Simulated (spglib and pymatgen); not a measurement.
An unreduced description of a crystal follows.

```xyz
6
Lattice="-6.0637 -6.0809 3.4178 -4.9845 -4.4601 -2.2317 6.4882 1.4821 4.8249" Properties=species:S:1:pos:R:3 pbc="T T T"
Pr    -3.1031    -5.3595     4.1721
Pr     0.6053    -1.7136     2.7661
Ru    -0.7669    -5.4308     6.1781
Ru     4.7572    -0.1603     5.5850
Si    -5.6671    -7.6538     3.0241
Si    -1.8153    -3.8795     1.6824
```

Q: Determine the space group and list the independent atoms.

A: Tetragonal, point group 4/mmm, Pearson symbol tP6; the primitive cell holds 6 atoms. Sites, in one of the equivalent choices of origin:

Space group P4/nmm, origin choice 1 (No. 129); a = b = 4.225 Å, c = 7.051 Å, α = β = γ = 90.00°

| atom | site | symmetry | x | y | z |
|---|---|---|---|---|---|
| Pr | 2c | 4mm | 0.0000 | 0.5000 | 0.3179 |
| Si | 2c | 4mm | 0.5000 | 0.0000 | 0.1677 |
| Ru | 2a | -4m2 | 0.0000 | 0.0000 | 0.0000 |

Structure: Materials Project mp-8654, relaxed with DFT. Analysis: spglib and pymatgen, 0.01 Å.
